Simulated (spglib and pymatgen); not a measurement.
# HoWClO$_{4}$ in C2/m

Space group C2/m (No. 12); a = 10.354 Å, b = 7.324 Å, c = 6.971 Å, α = γ = 90.00°, β = 107.84°

```csv
atom,site,symmetry,x,y,z
Ho,4i,m,0.2225,0.0000,0.1178
W,4i,m,0.1369,0.5000,0.2665
Cl,4i,m,0.0111,0.0000,0.7706
O,4i,m,0.2959,0.0000,0.4637
O,4i,m,0.4537,0.0000,0.1936
O,8j,1,0.2008,0.3071,0.1553
```

Do the factor-group analysis of the Γ-point phonons.

Point group 2/m, 14 atoms in the primitive cell, 42 modes. Γ = 13Ag + 8Bg + 8Au + 13Bu. Acoustic: Au + 2Bu. IR active: 7Au + 11Bu. Raman active: 13Ag + 8Bg. Silent: none. (Labels as in phonopy's character tables, standard setting.)

Coordinates from mp-1103778 of the Materials Project (computed, not measured). Worked out with spglib and pymatgen to 0.01 Å.
